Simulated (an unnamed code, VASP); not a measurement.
# CsCdCl3 in two plane-wave programs

Wanted: the spread between two codes on one cell, functional and k mesh. The cell is a member of a volume series, scaled by 0.985 from a relaxed one, so a pressure remains.

Calculated with the unnamed code; plane waves, with VASP 6.6.1 beside it; single point at LDA and single point at r2SCAN.

### Step 1. The starting structure

The structure is cubic, space group Pm-3m (No. 221). Conventional cell: a = 5.098 Å, b = 5.098 Å, c = 5.098 Å, α = 90.00°, β = 90.00°, γ = 90.00°. Nearest to Cs lie 12 Cl at 3.61 Å. Cd has 6 Cl at 2.55 Å nearest. Nearest to Cl lie 2 Cd at 2.55 Å and 4 Cs at 3.61 Å. Farther neighbours and most contacts between anions are not listed.

### Step 2. The unnamed code: single point, LDA

The unnamed code runs on its default PAW (the set named soft_2) files.

With cell and atoms fixed, the geometry can't cause a difference; cores, projectors, grids and the points listed under the comparison can.

Contents of input.yaml:

```yaml
crystal:
  lattice:
    - [5.0984019, 0.0, 0.0]
    - [0.0, 5.0984019, 0.0]
    - [0.0, 0.0, 5.0984019]
  atoms:
    - { symbol: Cs, position: [0.0, 0.0, 0.0] }
    - { symbol: Cd, position: [0.5, 0.5, 0.5] }
    - { symbol: Cl, position: [0.5, 0.5, 0.0] }
    - { symbol: Cl, position: [0.5, 0.0, 0.5] }
    - { symbol: Cl, position: [0.0, 0.5, 0.5] }
hamiltonian:
  xc: lda
  pseudopotentials: { kind: paw }
kpoints:
  mp_grid: { grid: [4, 4, 4] }
scf:
  occupations: { method: gaussian, width: 0.03 }
  n_extra_bands: 5
output:
  forces: true
  stress: true
  eigenvalues: true
```

Run with:

```sh
$ dft run input.yaml --threads 2 --pin off --max-ram 4608MiB --backend cpu --events-out ev --progress --plain --runs-dir out
```

Numbers of over 12 decimals in the logs are rounded to 6 here.

Log:

```text
scf.n_extra_bands = 5 over 25 filled bands (N_el = 50.0): the run solves 30 bands
Engine: dft, aarch64-unknown-linux-gnu
Pseudopotentials: kind: paw
Pseudopotential: Cs, paw, valence charge 9, recommended cutoff 420 eV (normal), Cs.paw
Pseudopotential: Cd, paw, valence charge 20, recommended cutoff 420 eV (normal), Cd.paw
Pseudopotential: Cl, paw, valence charge 7, recommended cutoff 420 eV (normal), Cl.paw
Functional definition: SPW92
  exchange = slater_x
  correlation = pw_c
Crystal: 5 atoms, lattice volume = 132.526 Å³
Basis set: ecut = 420 eV, 2553 PW (Γ)
Bands: 30, of which v1, the nominal top of the filled ones, is band 25 counted from 1 (24 counted from 0)
Symmetry: 48 space group operations
Space group: Pm-3m (ITA 221), of the structure as read, at distance tolerance 5.1e-5 Å
k-points: 10 of 64
Non-local potential: Cs, projectors of the file, l = 0: 3, l = 1: 2, l = 2: 2, l = 3: 2
Non-local potential: Cd, projectors of the file, l = 0: 3, l = 1: 2, l = 2: 2, l = 3: 1
Non-local potential: Cl, projectors of the file, l = 0: 2, l = 1: 2, l = 2: 2
PAW form: soft (Blöchl's): semilocal exchange-correlation on the pseudo side does not see the compensation charge
PAW frozen core: Cs, regenerated for the run's functional, and the local potential with it (the file was generated under x = pbe(κ = 0.804, μ = 0.219515), c = pbe(β = 0.066725))
PAW frozen core: Cd, regenerated for the run's functional, and the local potential with it (the file was generated under x = pbe(κ = 0.804, μ = 0.219515), c = pbe(β = 0.066725))
PAW frozen core: Cl, regenerated for the run's functional, and the local potential with it (the file was generated under x = pbe(κ = 0.804, μ = 0.219515), c = pbe(β = 0.066725))
PAW one-centre angular grid: Cs, 194 points (default); XC on 64 Gauss nodes
PAW one-centre angular grid: Cd, 590 points (default); XC on 64 Gauss nodes
PAW one-centre angular grid: Cl, 110 points (default); XC on 64 Gauss nodes
Initial density: superposition of atomic densities (neutral atoms: chi_scale 0, normalization atom), corrected by the library's trained network
Initial wavefunctions: pseudopotential atomic-orbital guess
Functional: x = slater, c = lda
SCF iter   1: F=—  HF=-16762.491094 eV  |F-HF|=—  |Δ(HF+E_count)|=         —  Δρ=7.50e-3  dr2=6.78e-2  ethr=1.77e-3  ⟨swp⟩=8.0  Hψ=1402  notcnv=0
preconditioner: auto → Resta (q_TF=auto, 2.319 Å⁻¹)  ε∞=3.7  [insulator: Δε(μ)=1.489 eV  Ē_g=12.629 eV  σ=0.030 eV  W_gap=1.00  n_scr=26 (ndim 8)  ℏωp=20.9 eV  f_vac=0.029  D(μ)=0.00/eV (n_scr^D=0)  ε∞_Penn≈3.7]
SCF iter   2: F=—  HF=-16762.471816 eV  |F-HF|=—  |Δ(HF+E_count)|=   1.93e-2  Δρ=3.43e-3  dr2=1.30e-2  ethr=1.36e-4  ⟨swp⟩=2.4  Hψ=623  notcnv=0  defer=9
SCF iter   3: F=—  HF=-16762.468152 eV  |F-HF|=—  |Δ(HF+E_count)|=   3.66e-3  Δρ=8.18e-4  dr2=5.96e-4  ethr=2.60e-5  ⟨swp⟩=2.0  Hψ=403  notcnv=0  defer=10
SCF iter   4: F=—  HF=-16762.468096 eV  |F-HF|=—  |Δ(HF+E_count)|=   5.61e-5  Δρ=1.94e-4  dr2=4.78e-5  ethr=1.19e-6  ⟨swp⟩=2.4  Hψ=492  notcnv=0  defer=10
SCF iter   5: F=—  HF=-16762.468094 eV  |F-HF|=—  |Δ(HF+E_count)|=   2.41e-6  Δρ=5.13e-5  dr2=3.76e-6  ethr=9.57e-8  ⟨swp⟩=2.1  Hψ=517  notcnv=0  defer=10
SCF iter   6: F=—  HF=-16762.468096 eV  |F-HF|=—  |Δ(HF+E_count)|=   1.88e-6  Δρ=8.46e-6  dr2=1.84e-7  ethr=7.52e-9  ⟨swp⟩=3.0  Hψ=538  notcnv=0  defer=10
SCF iter   7: F=-16762.468096 eV  HF=-16762.468096 eV  |F-HF|=1.52e-9  |Δ(HF+E_count)|=   2.03e-8  Δρ=1.82e-6  dr2=7.39e-9  ethr=2.00e-10  ⟨swp⟩=8.9  Hψ=1265  notcnv=0
SCF 1 converged in 7 iterations: F = -16762.468096 eV  dr2 = 7.39e-9
  greatest PAW one-centre occupation: 1.000 electrons in one spin orbital (limit 2), on the Cd atom at site 1 (counted from 0), in its partial waves of l = 0
SCF converged after 7 iterations
Free energy (F): -16762.468096 eV
Harris-Foulkes:  -16762.468096 eV  (|F-HF|=1.52e-9)
Internal energy: -16762.468096 eV  (E = F + TS)
E sigma→0 (E₀):  -16762.468096 eV
Fermi energy:    5.302046 eV
--- Per-component energies (eV) ---
  E_band       = -599.170797
  E_kinetic    = 1133.504744
  E_local      = -5533.479828  (includes V_loc(G=0)·N_el)
  E_nonlocal   = 166.193047
  E_hartree    = 2454.925127
  E_xc         = -667.032445
  E_vxc        = -713.627780  (∫ρ·V_xc dr)
  E_paw        = -10727.658155  (= ΣΔE_a)
  E_vpaw       = -561.615294  (= ΣTr[D̂ρ^β])
  E_aug_tail   = 0.000306  (compensation charges beyond the density's cutoff)
  E_ewald      = -3590.529491
  E_core_change = 1.608600  (= ΣΔE_core)
  E_smearing   = -0.000000  (= −TS)
  E_closure    = 0.000000  (closes the sum)
  Σ components = -16762.468096   (vs F -16762.468096, Δ=0.00e0)
--- Forces (eV/Å), atoms counted from 1 ---
  atom   1  Cs    -0.00000000     0.00000000     0.00000000
  atom   2  Cd     0.00000000    -0.00000000    -0.00000000
  atom   3  Cl    -0.00000000     0.00000000     0.00000000
  atom   4  Cl    -0.00000000    -0.00000000     0.00000000
  atom   5  Cl     0.00000000    -0.00000000     0.00000000
  max |Σ_I F_I| component: 2.42e-28 eV/Å
--- Stress (GPa, compression-positive) ---
        0.379341      -0.000000       0.000000
       -0.000000       0.379341       0.000000
       -0.000000       0.000000       0.379341
  P = ⅓ Tr σ = 0.3793 GPa (3.793 kbar)
--- Band table (eV; the first three rows and the last of 10) ---
  k-point 0: bands = [... 21 lower, 3.3443, 3.7469, 3.7469, 3.7469, 6.1029, 10.0457, 10.1683, 10.1683, ... 1 higher]
  k-point 1: bands = [... 21 lower, 3.3086, 3.3086, 3.6350, 3.6350, 7.3373, 10.6766, 10.8068, 10.9796, ... 1 higher]
  k-point 2: bands = [... 21 lower, 3.3917, 3.3917, 3.4202, 3.4202, 9.0047, 11.4257, 11.6319, 12.0865, ... 1 higher]
  k-point 9: bands = [... 21 lower, 4.0612, 4.0612, 4.5008, 4.5008, 10.0759, 10.0759, 10.0759, 11.6914, ... 1 higher]
```

Elapsed: 2.9 s, on 2 threads of Arm Neoverse N1, shared host; peak memory 0.37 GiB; 5.2 s of CPU time.

The column dr2 measures how far the density is from self-consistency, as an energy; F and HF (Harris–Foulkes) agree once it is small.

The run ends at a pressure of 0.38 GPa.

### Step 3. VASP: single point, LDA

The same cell, functional (in two slightly different forms), mesh and smearing now go to VASP, with its own data sets and cutoff.

Lines of VASP's logs that name or quote its potential files are left out.

The input asks for a relaxation, which ended at its first step since no free force or stress exceeded the threshold; so it serves as a single point.

Contents of INCAR:

```
SYSTEM = CsCdCl3
PREC = Accurate
ENCUT = 500
EDIFF = 1E-06
NELM = 100
ISMEAR = 0
SIGMA = 0.03
LREAL = .FALSE.
ALGO = Normal
GGA = CA
NBANDS = 27
LORBIT = 11
LWAVE = .FALSE.
LCHARG = .FALSE.
KPAR = 8
IBRION = 2
NSW = 30
ISIF = 4
EDIFFG = -0.01
```

Contents of POSCAR:

```
CsCdCl3
1.0
    5.0984019007      0.0000000000      0.0000000000
    0.0000000000      5.0984019007      0.0000000000
    0.0000000000      0.0000000000      5.0984019007
Cs Cd Cl
1 1 3
Direct
    0.0000000000      0.0000000000      0.0000000000
    0.5000000000      0.5000000000      0.5000000000
    0.5000000000      0.5000000000      0.0000000000
    0.5000000000      0.0000000000      0.5000000000
    0.0000000000      0.5000000000      0.5000000000
```

Contents of KPOINTS:

```
Automatic mesh
0
Gamma
4 4 4
0 0 0
```

Potentials, in the order of the species: Cs_sv, Cd and Cl (LDA family, release 64).

Run with:

```sh
$ mpirun -np 8 vasp_std
```

Log:

```text
[banner, memory and clock lines left out]
running    8 mpi-ranks, on    1 nodes
 distrk:  each k-point on    1 cores,    8 groups
 distr:  one band on    1 cores,    1 groups

 POSCAR found type information on POSCAR CsCdCl
 POSCAR found :  3 types and       5 ions
|                                                                             |
|           W    W    AA    RRRRR   N    N  II  N    N   GGGG   !!!           |
|           W    W   A  A   R    R  NN   N  II  NN   N  G    G  !!!           |
|           W    W  A    A  R    R  N N  N  II  N N  N  G       !!!           |
|           W WW W  AAAAAA  RRRRR   N  N N  II  N  N N  G  GGG   !            |
|           WW  WW  A    A  R   R   N   NN  II  N   NN  G    G                |
|           W    W  A    A  R    R  N    N  II  N    N   GGGG   !!!           |
|                                                                             |
|     For optimal performance we recommend to set                             |
|       NCORE = 2 up to number-of-cores-per-socket                            |
|     NCORE specifies how many cores store one orbital (NPAR=cpu/NCORE).      |
|     This setting can greatly improve the performance of VASP for DFT.       |
|     The default, NCORE=1 might be grossly inefficient on modern             |
|     multi-core architectures or massively parallel machines. Do your        |
|     Unfortunately you need to use the default for GW and RPA                |
|     calculations (for HF NCORE is supported but not extensively tested      |
|     yet).                                                                   |
|                                                                             |

 LDA part: xc-table for (Slater(with rela. corr.)+CA(PZ))
 , standard interpolation
 POSCAR, INCAR and KPOINTS ok, starting setup
 FFT: planning ... GRIDC
 FFT: planning ... GRID_SOFT
 FFT: planning ... GRID
 WAVECAR not read
 entering main loop
       N       E                     dE             d eps       ncg     rms          rms(c)
DAV:   1     0.296074853590E+03    0.29607E+03   -0.19775E+04   540   0.137E+03
DAV:   2     0.389735939479E+01   -0.29218E+03   -0.28638E+03   661   0.289E+02
DAV:   3    -0.175305567066E+02   -0.21428E+02   -0.21370E+02   626   0.824E+01
DAV:   4    -0.177993218810E+02   -0.26877E+00   -0.26858E+00   690   0.102E+01
DAV:   5    -0.178027234312E+02   -0.34016E-02   -0.34011E-02   662   0.114E+00    0.991E+00
DAV:   6    -0.169561490024E+02    0.84657E+00   -0.17652E+00   681   0.152E+01    0.805E+00
DAV:   7    -0.168434406073E+02    0.11271E+00   -0.64477E-01   634   0.633E+00    0.382E+00
DAV:   8    -0.168369575692E+02    0.64830E-02   -0.18612E-01   636   0.394E+00    0.810E-01
DAV:   9    -0.168343569859E+02    0.26006E-02   -0.28192E-02   644   0.194E+00    0.317E-01
DAV:  10    -0.168340024269E+02    0.35456E-03   -0.32383E-03   685   0.516E-01    0.562E-02
DAV:  11    -0.168340195461E+02   -0.17119E-04   -0.14622E-04   617   0.808E-02    0.242E-02
DAV:  12    -0.168340163143E+02    0.32318E-05   -0.19512E-05   701   0.340E-02    0.647E-03
DAV:  13    -0.168340163507E+02   -0.36357E-07   -0.11171E-06   464   0.910E-03
   1 F= -.16834016E+02 E0= -.16834016E+02  d E =-.168340E+02
 curvature:   0.00 expect dE= 0.000E+00 dE for cont linesearch  0.000E+00
 trial: gam= 0.00000 g(F)=  0.000E+00 g(S)=  0.175E-33 ort = 0.000E+00 (trialstep = 0.100E+01)
 search vector abs. value=  0.100E-09
 reached required accuracy - stopping structural energy minimisation
```

Hardware: 8 MPI ranks of Intel Xeon Platinum 8559C (Emerald Rapids), shared host.

From OUTCAR (step 3):

```text
ion  position               nearest neighbor table
   1  0.000  0.000  0.000-
   2  0.500  0.500  0.500-   3 2.55   4 2.55   5 2.55   3 2.55   4 2.55   5 2.55
   3  0.500  0.500  0.000-   2 2.55   2 2.55
   4  0.500  0.000  0.500-   2 2.55   2 2.55
   5  0.000  0.500  0.500-   2 2.55   2 2.55

  LATTYP: Found a simple cubic cell.
 ALAT       =     5.0984019007

 Subroutine GETGRP returns: Found 48 space group operations
 (whereof 48 operations were pure point group operations)

The static configuration has the point symmetry O_h .

 Found     10 irreducible k-points:

   k-points           NKPTS =     10   k-points in BZ     NKDIM =     10   number of bands    NBANDS=     27

   dimension x,y,z NGX =    40 NGY =   40 NGZ =   40
   dimension x,y,z NGXF=    80 NGYF=   80 NGZF=   80

   ENCUT  =  500.0 eV  36.75 Ry    6.06 a.u.   9.30  9.30  9.30*2*pi/ulx,y,z

   NELECT =      42.0000    total number of electrons

 k-points in reciprocal lattice and weights: Automatic mesh
   0.00000000  0.00000000  0.00000000       0.016
   0.25000000  0.00000000  0.00000000       0.094
   0.50000000  0.00000000  0.00000000       0.047
   0.25000000  0.25000000  0.00000000       0.188
   0.50000000  0.25000000  0.00000000       0.188
   0.50000000  0.50000000  0.00000000       0.047
   0.25000000  0.25000000  0.25000000       0.125
   0.50000000  0.25000000  0.25000000       0.188
   0.50000000  0.50000000  0.25000000       0.094
   0.50000000  0.50000000  0.50000000       0.016

 average (electrostatic) potential at core
       1 -47.0396       2 -40.1323       3 -97.2007       4 -97.2007       5 -97.2007

 E-fermi :   0.6229

 k-point     1 :       0.0000    0.0000    0.0000
  band No.  band energies     occupation
    ...
     17      -0.6770      2.00000
     18      -0.6770      2.00000
     19      -0.2700      2.00000
     20      -0.2700      2.00000
     21      -0.2700      2.00000
     22       2.1075      0.00000
     23       6.0335      0.00000
     24       6.1374      0.00000
     25       6.1374      0.00000
     26       7.4723      0.00000
    ...

 k-point     2 :       0.2500    0.0000    0.0000
  band No.  band energies     occupation
    ...
     17      -0.8140      2.00000
     18      -0.7152      2.00000
     19      -0.7152      2.00000
     20      -0.3845      2.00000
     21      -0.3845      2.00000
     22       3.3423      0.00000
     23       6.6557      0.00000
     24       6.7796      0.00000
     25       6.9680      0.00000
     26       7.7048      0.00000
    ...

 k-point     3 :       0.5000    0.0000    0.0000
  band No.  band energies     occupation
    ...
     17      -0.9408      2.00000
     18      -0.6351      2.00000
     19      -0.6351      2.00000
     20      -0.6009      2.00000
     21      -0.6009      2.00000
     22       5.0088      0.00000
     23       7.4012      0.00000
     24       7.5985      0.00000
     25       8.0649      0.00000
     26       8.4804      0.00000
    ...

  Total        0.5493399      0.5493399      0.5493399     -0.0000000     -0.0000000      0.0000000
  in kB        6.6412450      6.6412450      6.6412450     -0.0000000     -0.0000000      0.0000000
  external PRESSURE =       6.6412450 kB  Pullay stress =       0.0000000 kB

  energy-cutoff  :      500.00
  volume of cell :      132.53
      direct lattice vectors                 reciprocal lattice vectors
     5.098401901  0.000000000  0.000000000     0.196139892  0.000000000  0.000000000
     0.000000000  5.098401901  0.000000000     0.000000000  0.196139892  0.000000000
     0.000000000  0.000000000  5.098401901     0.000000000  0.000000000  0.196139892

 POSITION                                       TOTAL-FORCE (eV/Angst)
 -----------------------------------------------------------------------------------
      0.00000      0.00000      0.00000         0.000000      0.000000      0.000000
      2.54920      2.54920      2.54920         0.000000      0.000000      0.000000
      2.54920      2.54920      0.00000         0.000000      0.000000      0.000000
      2.54920      0.00000      2.54920         0.000000      0.000000      0.000000
      0.00000      2.54920      2.54920         0.000000      0.000000      0.000000
 -----------------------------------------------------------------------------------
    total drift:                                0.000000      0.000000     -0.000000

  FREE ENERGIE OF THE ION-ELECTRON SYSTEM (eV)
  ---------------------------------------------------
  free  energy   TOTEN  =       -16.8340163507 eV

  energy  without entropy=      -16.8340163507  energy(sigma->0) =      -16.83401635

 reached required accuracy - stopping structural energy minimisation

 total charge
# of ion       s       p       d       tot
------------------------------------------
    1        1.828   4.686   0.031   6.545
    2        0.356   0.287   9.618  10.261
    3        1.592   3.525   0.000   5.117
    4        1.592   3.525   0.000   5.117
    5        1.592   3.525   0.000   5.117
--------------------------------------------------
tot          6.960  15.547   9.649  32.156

[... 3 further parts left out ...]
```

CONTCAR:

```
CsCdCl3
   1.00000000000000
     5.0984019006999999    0.0000000000000000    0.0000000000000000
     0.0000000000000000    5.0984019006999999    0.0000000000000000
     0.0000000000000000    0.0000000000000000    5.0984019006999999
  Cs              Cd              Cl
     1     1     3
Direct
     0.0000000000000000    0.0000000000000000    0.0000000000000000
     0.5000000000000000    0.5000000000000000    0.5000000000000000
     0.5000000000000000    0.5000000000000000    0.0000000000000000
     0.5000000000000000    0.0000000000000000    0.5000000000000000
     0.0000000000000000    0.5000000000000000    0.5000000000000000
```

### Step 4. Comparison

Known differences besides the PAW data sets themselves: the two LDA forms differ slightly; the data sets hold 50 valence electrons in the unnamed code (default PAW (the set named soft_2) files) and 42 in VASP; the cutoff is 420 eV in the unnamed code and 500 eV in VASP; the unnamed code makes its cores anew for this functional, VASP keeps those of its LDA data sets. Total energies have different zeros and are not compared.

The two programs side by side:

```
              quantity  unnamed  VASP  difference
        pressure (GPa)    0.38   0.66       -0.28
gap on the k mesh (eV)   1.602  1.631      -0.029
```

### Step 5. Further runs

An all-electron run, which needs no data sets, serves as referee.

```
                              run  difference in gap on the k mesh (eV)
                         as above                                -0.029
The unnamed code's all-electron LAPW method                                -0.032
```

The further unnamed-code run took 23 s on 2 threads of Arm Neoverse N1, shared host.

(Continued in part 2 of 2.)

[Lines on the potential files, build, host, timing and source positions are cut from VASP's logs without a mark.]

[Logs are printed without paths, hosts, clocks, repeated set-up lines and the standing remarks that a program may print on its own settings, such as how far it seeks lower states.]

[Hosts, paths, dates, database ids (printed as entryN), source tags and the programs' standing remarks are cut or masked in the printed files.]
